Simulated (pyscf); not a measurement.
Thermochemistry of product channels of `[SiH][PH2]` [singlet] + `[SiH4]` on the singlet surface, in kcal/mol, from ωB97M-D3(BJ)/def2-TZVP energies (ideal gas, 1 atm, RRHO with modes under 100 cm⁻¹ raised to 100, one conformer, R ln 2 for rigid chiral ones). PySCF, gas phase, ωB97X-D3(BJ)/def2-SVP geometries.

```csv
products,ΔE,ΔH(298 K),ΔG(900 K),ΔG(1200 K)
`[SiH2]=[SiH][PH2]` + `[H][H]`,…,+7.2,+8.9,+8.6
`[SiH3][SiH2][PH2]`,…,-44.3,-15.9,-7.2
`[SiH3][SiH]=[PH]` + `[H][H]`,-8.3,-9.2,-5.7,-5.4
```

### Question
Some entries are withheld; supply them.

### Answer

- `[SiH2]=[SiH][PH2]` + `[H][H]`, ΔE: +8.2
- `[SiH3][SiH2][PH2]`, ΔE: -46.2

These are energies of the channels, which say nothing of barriers. :HSi–PH₂ [singlet] lies 11.4 kcal/mol over its isomer H₂Si=PH, and others may lie lower still (electronic energy, ωB97M-D3(BJ)). H₂Si=SiH–PH₂ lies 26.2 kcal/mol over its isomer cyclic H₅PSi₂ (SMILES [SiH2]1[SiH2]P1), and others may lie lower still (electronic energy, ωB97M-D3(BJ)).
